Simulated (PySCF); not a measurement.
AlF, SMILES [Al][F] (connectivity only; charge and spin as stated), neutral, multiplicity 1.

The structure is a stationary point at PBE0-D3(BJ)/def2-TZVPD.

Calculation: PBE0-D3(BJ)/def2-TZVPD (PySCF 2.14.0).

Frequencies are harmonic and unscaled.

Q: Give all harmonic wavenumbers and intensities. (Estimate from the structure and the level; the computed values follow.)

A: 
```tsv
mode	ν (cm⁻¹)	IR (km/mol)	Raman (Å⁴/amu)	depolarisation	moving atoms (share of kinetic energy)
1	781	114.7	6.1	0.67	F 59 %, Al 41 %
```
